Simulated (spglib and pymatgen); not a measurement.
## K₃CrO₄: a form to analyse

Consider the following.

```
K3CrO4
1.0
   -3.07212     3.07212     4.25433
    3.07212    -3.07212     4.25433
    3.07212     3.07212    -4.25433
K Cr O
3 1 4
Direct
  0.75000   0.25000   0.50000
  0.25000   0.75000   0.50000
  0.50000   0.50000   0.00000
  0.00000   0.00000   0.00000
  0.06043   0.06043   0.33776
  0.93957   0.27733   0.00000
  0.72267   0.72267   0.66224
  0.27733   0.93957   0.00000
```

Task: Determine the space group and list the independent atoms.

Result: Tetragonal, point group -42m, Pearson symbol tI16; the primitive cell holds 8 atoms. Sites, in one of the equivalent choices of origin:

Space group I-42m (No. 121); a = 6.144 Å, b = 6.144 Å, c = 8.509 Å, α = 90.00°, β = 90.00°, γ = 90.00°

```json
[
 {"atom": "K", "site": "4d", "symmetry": "-4..", "x": "0.0000", "y": "0.5000", "z": "0.2500"},
 {"atom": "K", "site": "2b", "symmetry": "-42m", "x": "0.0000", "y": "0.0000", "z": "0.5000"},
 {"atom": "Cr", "site": "2a", "symmetry": "-42m", "x": "0.0000", "y": "0.0000", "z": "0.0000"},
 {"atom": "O", "site": "8i", "symmetry": "..m", "x": "0.3311", "y": "0.3311", "z": "0.3916"}
]
```

Coordinates from mp-19414 of the Materials Project (computed, not measured). Worked out with spglib and pymatgen to 0.01 Å.
